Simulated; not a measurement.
This concerns the energy of configuration A over configuration B. The value is E(A) − E(B).

Cell A: a layer of MoS2 (R3m), 28 atoms, hexagonal cell of 9.46 Å (77.5 Å²), symmetry P3m1 within 0.02 Å, 4.1 Å thick under 16 Å of vacuum, in-plane vectors held at the crystal's; planes from bottom to top: S9 | Mo9 | S9 | Co, its two faces unlike (dipole correction applied); added, foreign or displaced atoms, above the top plane: Co bound to 3 S at 2.10 Å; the host is a cell whose start was taken from, or built on, an entry of a structure database, and that this text hasn't matched to a measured one; partly filled levels (a metallic host or states in the gap) with PBE; spin state with PBE: net moment 1.0 μB a cell, k-point mesh 4×4×1.
```yaml
crystal:
  lattice:
    - [9.45957, 0.00000, 0.00000]
    - [-4.72979, 8.19223, 0.00000]
    - [0.00000, 0.00000, 20.19944]
  atoms:
    - { symbol: S, position: [0.11247, 0.22290, 0.39077] }
    - { symbol: Mo, position: [0.00026, 0.99889, 0.46775] }
    - { symbol: S, position: [0.10238, 0.21786, 0.54869] }
    - { symbol: S, position: [0.11076, 0.55590, 0.39007] }
    - { symbol: Mo, position: [0.00026, 0.33471, 0.46775] }
    - { symbol: S, position: [0.11112, 0.55555, 0.54572] }
    - { symbol: S, position: [0.11076, 0.88820, 0.39007] }
    - { symbol: Mo, position: [0.00000, 0.66667, 0.46825] }
    - { symbol: S, position: [0.11112, 0.88891, 0.54572] }
    - { symbol: S, position: [0.44376, 0.22290, 0.39077] }
    - { symbol: Mo, position: [0.33196, 0.99889, 0.46775] }
    - { symbol: S, position: [0.44881, 0.21786, 0.54869] }
    - { symbol: S, position: [0.44376, 0.55419, 0.39077] }
    - { symbol: Mo, position: [0.33333, 0.33333, 0.46746] }
    - { symbol: S, position: [0.44881, 0.56428, 0.54869] }
    - { symbol: S, position: [0.44457, 0.88895, 0.39002] }
    - { symbol: Mo, position: [0.33196, 0.66640, 0.46775] }
    - { symbol: S, position: [0.44403, 0.88868, 0.54520] }
    - { symbol: S, position: [0.77772, 0.22210, 0.39002] }
    - { symbol: Mo, position: [0.66667, 0.00000, 0.46782] }
    - { symbol: S, position: [0.77799, 0.22264, 0.54520] }
    - { symbol: S, position: [0.77847, 0.55590, 0.39007] }
    - { symbol: Mo, position: [0.66778, 0.33471, 0.46775] }
    - { symbol: S, position: [0.77776, 0.55555, 0.54572] }
    - { symbol: S, position: [0.77772, 0.88895, 0.39002] }
    - { symbol: Mo, position: [0.66778, 0.66640, 0.46775] }
    - { symbol: S, position: [0.77799, 0.88868, 0.54520] }
    - { symbol: Co, position: [0.33333, 0.33333, 0.59432] }
```

Cell B: a layer of MoS2 (R3m), 28 atoms, hexagonal cell of 9.46 Å (77.5 Å²), symmetry P3m1 within 0.02 Å, 3.8 Å thick under 16 Å of vacuum, in-plane vectors held at the crystal's; planes from bottom to top: S9 | Mo9 | S9 | Co, its two faces unlike (dipole correction applied); added, foreign or displaced atoms, above the top plane: Co bound to 3 S at 2.05 Å; the host is a cell whose start was taken from, or built on, an entry of a structure database, and that this text hasn't matched to a measured one; partly filled levels (a metallic host or states in the gap) with PBE; spin state with PBE: net moment 1.0 μB a cell, k-point mesh 4×4×1.
```yaml
crystal:
  lattice:
    - [9.45957, 0.00000, 0.00000]
    - [-4.72979, 8.19223, 0.00000]
    - [0.00000, 0.00000, 20.19944]
  atoms:
    - { symbol: S, position: [0.11329, 0.22331, 0.39115] }
    - { symbol: Mo, position: [0.00000, 0.00000, 0.46792] }
    - { symbol: S, position: [0.10911, 0.22122, 0.54621] }
    - { symbol: S, position: [0.11029, 0.55391, 0.38911] }
    - { symbol: Mo, position: [0.00000, 0.33333, 0.46792] }
    - { symbol: S, position: [0.11153, 0.55640, 0.54467] }
    - { symbol: S, position: [0.11029, 0.88971, 0.38911] }
    - { symbol: Mo, position: [0.00218, 0.66776, 0.46665] }
    - { symbol: S, position: [0.11153, 0.88847, 0.54467] }
    - { symbol: S, position: [0.44589, 0.22511, 0.39241] }
    - { symbol: Mo, position: [0.33224, 0.99782, 0.46665] }
    - { symbol: S, position: [0.43512, 0.20357, 0.55042] }
    - { symbol: S, position: [0.44589, 0.55411, 0.39241] }
    - { symbol: Mo, position: [0.33313, 0.33323, 0.47049] }
    - { symbol: S, position: [0.43512, 0.56488, 0.55042] }
    - { symbol: S, position: [0.44609, 0.88971, 0.38911] }
    - { symbol: Mo, position: [0.33224, 0.66776, 0.46665] }
    - { symbol: S, position: [0.44360, 0.88847, 0.54467] }
    - { symbol: S, position: [0.77669, 0.22331, 0.39115] }
    - { symbol: Mo, position: [0.66667, 0.00000, 0.46792] }
    - { symbol: S, position: [0.77878, 0.22122, 0.54621] }
    - { symbol: S, position: [0.77489, 0.55411, 0.39241] }
    - { symbol: Mo, position: [0.66677, 0.33323, 0.47049] }
    - { symbol: S, position: [0.79643, 0.56488, 0.55042] }
    - { symbol: S, position: [0.77669, 0.88671, 0.39115] }
    - { symbol: Mo, position: [0.66677, 0.66687, 0.47049] }
    - { symbol: S, position: [0.77878, 0.89089, 0.54621] }
    - { symbol: Co, position: [0.55556, 0.44444, 0.57867] }
```

Computed with an electronic-structure code (plane waves, PAW), its PAW set soft_1, cutoff 420 eV, 500 eV for r2SCAN. The structures are at rest with PBE+D3(BJ), within the held lattices; other levels are single points on them. Neutral cells; Fermi-Dirac smearing of at most 0.05 eV in the solids, energies taken to zero width. The lattices are those relaxed with PBE+D3(BJ), so at other levels the solids can be strained, which adds to the spread. Larger cells are relaxed from a start prepared with the learned potential CHGNet till forces fall under 0.03 eV/Å, which some starts already meet. A dispersion term (D3(BJ), or D4 for r2SCAN) was computed beside these levels and is taken off wherever the name lacks it. Space groups of crystals are read within 0.01 Å. Static lattices, no vibrational contributions. No structure search was made; lower ones may exist. No Hubbard U is applied. No search over spin orders was made beyond those shown. No correction for cell size. Cell A has symmetry P3m1 within 0.02 Å and got no random move, so less symmetric positions, which may lie lower, weren't tried. Cell B has symmetry P3m1 within 0.02 Å and got no random move, so less symmetric positions, which may lie lower, weren't tried.

**Question.** What is the computed value (r2SCAN)?

**Answer.** -0.44 eV for A less B, so A lies lower.

**Question.** How does the value move with the functional?

**Answer.** 
```json
[
 {"Functional": "PBE", "value (eV)": "-0.33", "less r2SCAN": "0.11"},
 {"Functional": "PBE+D3(BJ)", "value (eV)": "-0.30", "less r2SCAN": "0.14"},
 {"Functional": "r2SCAN+D4", "value (eV)": "-0.43", "less r2SCAN": "0.01"}
]
```

The levels shown span 0.14 eV, from r2SCAN (-0.44) to PBE+D3(BJ) (-0.30).

The program is an electronic-structure code.
